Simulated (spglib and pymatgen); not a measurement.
Space group P6₃/mmc (No. 194); a = b = 4.6193 Å, c = 8.0725 Å, α = β = 90.00°, γ = 120.00°

```csv
atom,site,symmetry,x,y,z
Pr,2a,-3m.,0.0000,0.0000,0.0000
Cu,2c,-6m2,0.3333,0.6667,0.2500
Pb,2d,-6m2,0.6667,0.3333,0.2500
```

Q: Describe the stacking of atomic layers parallel to (001) and the surface mesh of an ideal cut.

A: Surface mesh 4.619 Å × 4.619 Å, angle 120.0°, area 18.48 Å². The stacking repeats (up to a lateral shift) every 8.072 Å. Layers (atoms within 0.1 Å grouped), per mesh:

```tsv
layer	height (Å)	atoms	gap to next (Å)
1	0.00	Cu Pb	2.02
2	2.02	Pr	2.02
3	4.04	Cu Pb	2.02
4	6.05	Pr	2.02
```

The structure is the DFT-relaxed one (GGA, GGA+U or r2SCAN) of Materials Project entry mp-1018900. Analysis: spglib and pymatgen, 0.01 Å.
